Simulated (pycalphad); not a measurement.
An equivalent pycalphad script:

```python
from pycalphad import Database, equilibrium, calculate, variables as v
import numpy as np
db = Database('COST507.tdb')
comps = ['ZN', 'MG', 'VA']
phases = ['HCP_A3', 'HCP_ZN', 'LAVES_C14', 'LIQUID', 'MG2ZN11', 'MG2ZN3', 'MG7ZN3', 'MGZN', 'MGZN2']
eq = equilibrium(db, comps, phases, {v.X('MG'): 0.575, v.T: np.arange(1150, 349, -25), v.P: 101325, v.N: 1}, output=['HM', 'SM'])
```

All values are pycalphad results on the COST 507 light-alloy database (1999) (1 atm), not direct measurements. These are 1990s assessments: newer ones move some temperatures and phases. Amounts are mole fractions of atoms.

Results at three of the temperatures:

```
T = 1025.00 K, P = 101325 Pa, N = 1 mol of atoms
G = -62985 J/mol, H = 23881 J/mol, S = 84.75 J/(mol K)  (SER reference)
chemical potentials (J/mol): Zn -73476, Mg -55231
phase             fraction      x(Zn)      x(Mg)
LIQUID              1.0000     0.4250     0.5750
```

```
T = 800.00 K, P = 101325 Pa, N = 1 mol of atoms
G = -44921 J/mol, H = 15341 J/mol, S = 75.33 J/(mol K)  (SER reference)
chemical potentials (J/mol): Zn -53874, Mg -38304
phase             fraction      x(Zn)      x(Mg)
LIQUID              1.0000     0.4250     0.5750
```

```
T = 675.00 K, P = 101325 Pa, N = 1 mol of atoms
G = -36089 J/mol, H = 7383 J/mol, S = 64.40 J/(mol K)  (SER reference)
chemical potentials (J/mol): Zn -46712, Mg -28236
phase             fraction      x(Zn)      x(Mg)
LIQUID              0.6788     0.3422     0.6578
MG2ZN3              0.3212     0.6000     0.4000
```

Changes of the phase set, refined by bisection:

```
T (°C)         phases above        phases below
-------  ------------------  ------------------
484.5                LIQUID  LAVES_C14 + LIQUID
417 ± 3  LAVES_C14 + LIQUID     LIQUID + MG2ZN3
347.0       LIQUID + MG2ZN3       LIQUID + MGZN
341.0         LIQUID + MGZN       MG7ZN3 + MGZN
325.0         MG7ZN3 + MGZN       HCP_A3 + MGZN
```

Database names, with the compositions (at.%) that they take in these runs: LAVES_C14: Zn 66 Mg 34; MG2ZN3: Zn 60 Mg 40; MGZN: Zn 52 Mg 48; MG7ZN3: Mg 72 Zn 28. HCP_A3 is hcp.
